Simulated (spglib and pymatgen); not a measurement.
AlBO$_{3}$ structure problem

```
CELL_PARAMETERS angstrom
      2.25274     1.30062     4.63431
     -2.25274     1.30062     4.63431
      0.00000    -2.60124     4.63431
ATOMIC_POSITIONS crystal
  Al 0.50000 0.50000 0.50000
  Al 0.00000 0.00000 0.00000
  B  0.75000 0.75000 0.75000
  B  0.25000 0.25000 0.25000
  O  0.75000 0.44209 0.05791
  O  0.25000 0.55791 0.94209
  O  0.05791 0.75000 0.44209
  O  0.94209 0.25000 0.55791
  O  0.44209 0.05791 0.75000
  O  0.55791 0.94209 0.25000
```

Question: Compute the reciprocal basis b1, b2, b3 (a_i·b_j = 2π δ_ij).

Answer: rows in 1/Å:
```
 1.3946   0.8052   0.4519
-1.3946   0.8052   0.4519
 0.0000  -1.6103   0.4519
```

Zone volume 3.045 Å⁻³.

Question: Reduce the Γ-centred 9×9×9 Monkhorst–Pack mesh by symmetry and time reversal: how many points are left?

Answer: 85 of 729.

Structure: Materials Project mp-8110, relaxed with DFT. Worked out with spglib and pymatgen to 0.01 Å.
